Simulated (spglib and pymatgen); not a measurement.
Rb2LiSbF6: a form to analyse

```yaml
crystal:
  lattice:
    - [0.00000, 4.37836, 4.37836]
    - [4.37836, 0.00000, 4.37836]
    - [4.37836, 4.37836, 0.00000]
  atoms:
    - { symbol: Rb, position: [0.75000, 0.75000, 0.75000] }
    - { symbol: Rb, position: [0.25000, 0.25000, 0.25000] }
    - { symbol: Li, position: [0.50000, 0.50000, 0.50000] }
    - { symbol: Sb, position: [0.00000, 0.00000, 0.00000] }
    - { symbol: F, position: [0.74687, 0.25313, 0.25313] }
    - { symbol: F, position: [0.25313, 0.74687, 0.74687] }
    - { symbol: F, position: [0.25313, 0.74687, 0.25313] }
    - { symbol: F, position: [0.74687, 0.25313, 0.74687] }
    - { symbol: F, position: [0.25313, 0.25313, 0.74687] }
    - { symbol: F, position: [0.74687, 0.74687, 0.25313] }
```

Problem. Write the same structure as an XYZ file.

Solution. 
```xyz
10
Lattice="0.0000 4.3784 4.3784 4.3784 0.0000 4.3784 4.3784 4.3784 0.0000" Properties=species:S:1:pos:R:3 pbc="T T T"
Rb     6.5675     6.5675     6.5675
Rb     2.1892     2.1892     2.1892
Li     4.3784     4.3784     4.3784
Sb     0.0000     0.0000     0.0000
F      2.2166     4.3784     4.3784
F      6.5401     4.3784     4.3784
F      4.3784     2.2166     4.3784
F      4.3784     6.5401     4.3784
F      4.3784     4.3784     2.2166
F      4.3784     4.3784     6.5401
```

Structure: Materials Project mp-1110651, relaxed with DFT. Analysis: spglib and pymatgen, 0.01 Å.
